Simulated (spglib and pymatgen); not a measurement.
Here is the system:

```cif
data_O16Sb8
_chemical_formula_sum 'Sb8 O16'
_space_group_name_H-M_alt 'P 1'
_space_group_IT_number 1
_cell_length_a 5.44824
_cell_length_b 4.83445
_cell_length_c 11.81813
_cell_angle_alpha 90.000
_cell_angle_beta 90.000
_cell_angle_gamma 90.000
loop_
_space_group_symop_operation_xyz
  'x, y, z'
loop_
_atom_site_label
_atom_site_type_symbol
_atom_site_fract_x
_atom_site_fract_y
_atom_site_fract_z
_atom_site_occupancy
Sb1 Sb 0.47731 0.46402 0.49847 1
Sb2 Sb 0.52269 0.53598 0.99847 1
Sb3 Sb 0.02269 0.96402 0.99847 1
Sb4 Sb 0.97731 0.03598 0.49847 1
Sb5 Sb 0.86977 0.50120 0.74686 1
Sb6 Sb 0.13023 0.49880 0.24686 1
Sb7 Sb 0.63023 0.00120 0.24686 1
Sb8 Sb 0.36977 0.99880 0.74686 1
O1 O 0.84918 0.66694 0.90457 1
O2 O 0.15082 0.33306 0.40457 1
O3 O 0.65082 0.16694 0.40457 1
O4 O 0.34918 0.83306 0.90457 1
O5 O 0.57634 0.30225 0.80417 1
O6 O 0.42366 0.69775 0.30417 1
O7 O 0.92366 0.80225 0.30417 1
O8 O 0.07634 0.19775 0.80417 1
O9 O 0.68290 0.83937 0.09260 1
O10 O 0.31710 0.16063 0.59260 1
O11 O 0.81710 0.33937 0.59260 1
O12 O 0.18290 0.66063 0.09260 1
O13 O 0.84537 0.29857 0.18992 1
O14 O 0.15463 0.70143 0.68992 1
O15 O 0.65463 0.79857 0.68992 1
O16 O 0.34537 0.20143 0.18992 1
```

Question: What is the symmetry of this crystal? Give space group, standard cell and sites.

Answer: Orthorhombic, point group mm2, Pearson symbol oP24; the primitive cell holds 24 atoms. Sites, in one of the equivalent choices of origin:

Space group Pna2₁ (No. 33); a = 5.448 Å, b = 4.834 Å, c = 11.818 Å, α = β = γ = 90.00°

| atom | site | symmetry | x | y | z |
|---|---|---|---|---|---|
| Sb | 4a | 1 | 0.4773 | 0.4640 | 0.4985 |
| Sb | 4a | 1 | 0.1302 | 0.4988 | 0.2469 |
| O | 4a | 1 | 0.1508 | 0.3331 | 0.4046 |
| O | 4a | 1 | 0.0763 | 0.1977 | 0.8042 |
| O | 4a | 1 | 0.1829 | 0.6606 | 0.0926 |
| O | 4a | 1 | 0.3454 | 0.2014 | 0.1899 |

Structure: Materials Project mp-230, relaxed with DFT. By spglib and pymatgen, symprec 0.01 Å.
